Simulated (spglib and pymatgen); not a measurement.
# Li4Sm3Ge4: a form to analyse

```cif
data_Ge8Li8Sm6
_chemical_formula_sum 'Li8 Sm6 Ge8'
_space_group_name_H-M_alt 'Immm'
_space_group_IT_number 71
_space_group_name_Hall '-I 2 2'
_cell_length_a 4.40098
_cell_length_b 6.78737
_cell_length_c 14.60912
_cell_angle_alpha 90.000
_cell_angle_beta 90.000
_cell_angle_gamma 90.000
loop_
_space_group_symop_operation_xyz
  'x, y, z'
  '-x, -y, -z'
  '-x, -y, z'
  'x, y, -z'
  'x, -y, -z'
  '-x, y, z'
  '-x, y, -z'
  'x, -y, z'
  'x+1/2, y+1/2, z+1/2'
  '-x+1/2, -y+1/2, -z+1/2'
  '-x+1/2, -y+1/2, z+1/2'
  'x+1/2, y+1/2, -z+1/2'
  'x+1/2, -y+1/2, -z+1/2'
  '-x+1/2, y+1/2, z+1/2'
  '-x+1/2, y+1/2, -z+1/2'
  'x+1/2, -y+1/2, z+1/2'
loop_
_atom_site_label
_atom_site_type_symbol
_atom_site_symmetry_multiplicity
_atom_site_Wyckoff_symbol
_atom_site_fract_x
_atom_site_fract_y
_atom_site_fract_z
_atom_site_occupancy
Li1 Li 8 l 0.00000 0.31004 0.32884 1
Sm1 Sm 2 a 0.00000 0.00000 0.00000 1
Sm2 Sm 4 j 0.00000 0.50000 0.13027 1
Ge1 Ge 4 h 0.00000 0.18741 0.50000 1
Ge2 Ge 4 i 0.00000 0.00000 0.21333 1
```

### Question
Which lines does a powder of this crystal give with Fe Kα radiation (λ = 1.93735 Å)?

### Answer
Simulated powder pattern, Fe Kα, λ = 1.93735 Å (kinematic, ideal powder, no thermal factors, no anomalous dispersion; the 30 strongest lines at most, above 1 %, up to 2θ = 90°):

```csv
2θ (°),d (Å),I/Imax (%),hkl
15.24,7.305,15,(002)
18.11,6.155,6.7,(011)
26.58,4.214,25,(101)
28.34,3.957,20,(013)
33.17,3.394,33,(020)
34.19,3.295,4.9,(112)
34.52,3.265,25,(103)
42.32,2.684,26,(015)
43.00,2.643,74,(121)
43.81,2.597,100,(114)
46.89,2.435,7.1,(006)
52.23,2.200,25,(200)
56.34,2.052,13,(033)
58.10,1.995,6.0,(017)
58.65,1.978,6.4,(125)
60.49,1.923,5.4,(213)
63.29,1.846,11,(220)
64.07,1.826,6.8,(008)
65.57,1.789,15,(035)
66.68,1.762,13,(134)
69.40,1.702,13,(215)
69.62,1.697,6.7,(040)
71.98,1.648,9.1,(127)
72.79,1.633,4.1,(206)
75.96,1.574,8.9,(141)
80.41,1.501,10,(233)
81.90,1.478,4.8,(217)
87.15,1.405,6.3,(208)
88.40,1.389,11,(129)
88.51,1.388,15,(235)
```

The structure is the DFT-relaxed one (GGA, GGA+U or r2SCAN) of Materials Project entry mp-1103229. By spglib and pymatgen, symprec 0.01 Å.
